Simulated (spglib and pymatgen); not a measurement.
This cell was written in a non-standard basis with a shifted origin.

```yaml
crystal:
  lattice:
    - [-4.84799, 1.94449, -6.07630]
    - [-2.90654, 0.00000, 6.07630]
    - [12.60253, 0.00000, 6.07630]
  atoms:
    - { symbol: Li, position: [0.31405, 0.85083, 0.03064] }
    - { symbol: Te, position: [0.31405, 0.18222, 0.66346] }
    - { symbol: Te, position: [0.31405, 0.51288, 0.90239] }
    - { symbol: Te, position: [0.31405, 0.18878, 0.15889] }
    - { symbol: Te, position: [0.31405, 0.51944, 0.39782] }
    - { symbol: Ti, position: [0.31405, 0.84008, 0.78078] }
    - { symbol: Ti, position: [0.31405, 0.86158, 0.28050] }
```

Q: What is the symmetry of this crystal? Give space group, standard cell and sites.

A: Monoclinic, point group 2/m, Pearson symbol mS14; the primitive cell holds 7 atoms. Sites, in one of the equivalent choices of origin:

Space group C2/m (No. 12); a = 15.5091 Å, b = 3.8890 Å, c = 6.7357 Å, α = γ = 90.00°, β = 115.56°

```json
[
 {"atom": "Li", "site": "2a", "symmetry": "2/m", "x": "0.0000", "y": "0.0000", "z": "0.0000"},
 {"atom": "Ti", "site": "4i", "symmetry": "m", "x": "0.2499", "y": "0.0000", "z": "0.2606"},
 {"atom": "Te", "site": "4i", "symmetry": "m", "x": "0.1282", "y": "0.0000", "z": "0.4662"},
 {"atom": "Te", "site": "4i", "symmetry": "m", "x": "0.3672", "y": "0.0000", "z": "0.0358"}
]
```

The structure is the DFT-relaxed one (GGA, GGA+U or r2SCAN) of Materials Project entry mp-1222726. Worked out with spglib and pymatgen to 0.01 Å.
